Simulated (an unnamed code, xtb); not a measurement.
One start, two levels: [Al(Me)(OSiH3)2]+, ligands placed rigidly round Al1: trigonal planar.

```xyz
15

Al    -0.0151     0.3798    -0.3058
C     -0.1199     1.8402    -1.6463
H      0.8616     2.1818    -1.9708
H     -0.6576     2.6928    -1.2305
H     -0.6760     1.5203    -2.5283
O     -1.3516     0.0127     0.6420
Si    -2.6458    -0.4129     1.5309
H     -2.1526    -0.7228     2.8749
H     -3.2796    -1.5738     0.8952
H     -3.5387     0.7493     1.5342
O      1.4120    -0.4895    -0.1194
Si     2.7668    -1.3708     0.0463
H      2.6408    -2.1305     1.2920
H      3.8872    -0.4298     0.1086
H      2.8688    -2.2468    -1.1233
```
Charge +1, spin multiplicity 2.

With GFN2-xTB as run in xtb the first stationary point (very flat minimum (lowest mode 10i cm⁻¹; its symmetry is not resolved)) lies 3.65 kJ/mol below the start; the intended bonds are there, in a shape that is trigonal planar; point group C1.

Q: What does B3LYP (VWN5)/def2-TZVP, unrestricted in the unnamed code give from the same start?

A: The same connectivity: the first stationary point (minimum) lies 37.25 kJ/mol below the start; the intended bonds are there, in a shape that is planar with angles of 107°, 107° and 146°; point group C1.
Bonds (Å): Al1–C2 2.225, Al1–O6 1.636, Al1–O11 1.636, C2–H3 1.086, C2–H4 1.086, C2–H5 1.089, O6–Si7 1.681, Si7–H8 1.474, Si7–H9 1.474, Si7–H10 1.477, O11–Si12 1.681, Si12–H13 1.474, Si12–H14 1.477, Si12–H15 1.474; angles (°): C2–Al1–O6 107.1, C2–Al1–O11 107.3, O6–Al1–O11 145.5, Al1–C2–H3 99.5, Al1–C2–H4 100.5, Al1–C2–H5 96.3, H3–C2–H4 118.5, H3–C2–H5 117.2, H4–C2–H5 117.4, Al1–O6–Si7 174.0, O6–Si7–H8 106.8, O6–Si7–H9 106.9, O6–Si7–H10 107.0, H8–Si7–H9 112.8 (the first ones only). GFN2-xTB: This xTB method has no spin polarisation; the multiplicity only sets the occupations.
B3LYP (VWN5): <S²> = 0.75. Bonds are judged by distance (1.2 times the sum of covalent radii, 1.32 for bridging hydrogen, 1.5 where pieces are held stiffly; atoms across a flat four-ring of two O, N, S or halogen bridges, and doubly bridged s-block atoms, are not joined).
